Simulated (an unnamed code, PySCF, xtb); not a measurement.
Dissociation curve of NaH, singlet.

Levels: RKS-B3LYP/6-311+G** = restricted B3LYP/6-311+G**, spherical d in PySCF; UKS-B3LYP/6-31G* = PySCF 2.14.0 with unrestricted B3LYP/6-31G*, spherical d; GFN1-xTB (xtb); FCI = full CI/aug-cc-pVDZ, frozen core (unnamed code).

Energies relative to the lowest point of each curve near equilibrium, in eV; the last columns give the difference from FCI:

```csv
R / Å,RKS-B3LYP/6-311+G**,UKS-B3LYP/6-31G*,GFN1-xTB,FCI,RKS-B3LYP/6-311+G** − FCI,UKS-B3LYP/6-31G* − FCI,GFN1-xTB − FCI
1.42,0.923,0.919,0.379,1.068,-0.145,-0.150,-0.689
1.51,0.536,0.534,0.160,0.642,-0.106,-0.108,-0.483
1.61,0.255,0.254,0.041,0.327,-0.072,-0.073,-0.286
1.70,0.104,0.103,0.002,0.151,-0.047,-0.047,-0.148
1.76,0.045,0.044,0.000,0.076,-0.032,-0.032,-0.076
1.83,0.008,0.008,0.014,0.024,-0.016,-0.016,-0.010
1.89,0.000,0.000,0.039,0.003,-0.003,-0.003,0.035
1.92,0.003,0.003,0.054,0.000,0.003,0.003,0.054
1.98,0.020,0.020,0.092,0.005,0.014,0.015,0.086
2.04,0.049,0.051,0.137,0.024,0.026,0.028,0.113
2.20,0.174,0.180,0.292,0.120,0.054,0.060,0.172
2.36,0.340,0.351,0.482,0.259,0.081,0.091,0.222
2.59,0.611,0.630,0.780,0.494,0.117,0.136,0.286
2.85,0.922,0.949,1.145,0.769,0.153,0.181,0.376
3.10,1.205,1.200,1.521,1.017,0.188,0.183,0.504
3.48,1.582,1.478,2.121,1.334,0.249,0.144,0.787
3.75,1.810,1.618,2.550,1.504,0.306,0.114,1.046
4.16,2.094,1.765,3.172,1.674,0.420,0.091,1.498
4.61,2.332,1.864,3.773,1.767,0.565,0.097,2.005
5.15,2.540,1.929,4.333,1.812,0.728,0.117,2.522
5.68,2.683,1.956,4.707,1.827,0.856,0.129,2.880
6.62,2.843,1.967,—,1.834,1.009,0.133,—
7.65,2.942,1.970,—,1.835,1.107,0.134,—
```

RKS-B3LYP/6-311+G** is furthest from FCI at 7.65 (1.107 eV, above); its mean absolute difference over the points is 0.274 eV.

UKS-B3LYP/6-31G* is furthest from FCI at 3.10 (0.183 eV, above); its mean absolute difference over the points is 0.091 eV.

GFN1-xTB is furthest from FCI at 5.68 (2.880 eV, above); its mean absolute difference over the points is 0.680 eV.

Dashes: no converged value, or the column stops at the first point that the program doubted or that broke a chosen test of continuity, which isn't proof of a fault.

The restricted form behind RKS-B3LYP/6-311+G** keeps the bonding electrons paired and can't separate into open-shell fragments. The unrestricted determinant behind UKS-B3LYP/6-31G* is spin-contaminated at 2.85 to 7.65 Å (<S²> up to 1.0, against 0.00 for a pure singlet).
